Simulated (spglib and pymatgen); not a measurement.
BaCeO₃: a form to analyse

BaCeO3: cubic, a = 4.4742 Å, b = 4.4742 Å, c = 4.4742 Å, α = 90.00°, β = 90.00°, γ = 90.00°.

Compute d for (230) and (-2 3 1) and their interplanar angle.

d(230) = 1.241 Å, d(-2 3 1) = 1.196 Å, angle between normals 68.2°; both lie in the zone [3 -2 12].

Compute d for (1 3 -2) and (103) and their interplanar angle.

d(1 3 -2) = 1.196 Å, d(103) = 1.415 Å, angle between normals 115.0°; both lie in the zone [9 -5 -3].

Give the spacings of the planes (1 3 -1) and (302) and the angle between them.

d(1 3 -1) = 1.349 Å, d(302) = 1.241 Å, angle between normals 85.2°; both lie in the zone [6 -5 -9].

Coordinates from mp-5663 of the Materials Project (computed, not measured). By spglib and pymatgen, symprec 0.01 Å.
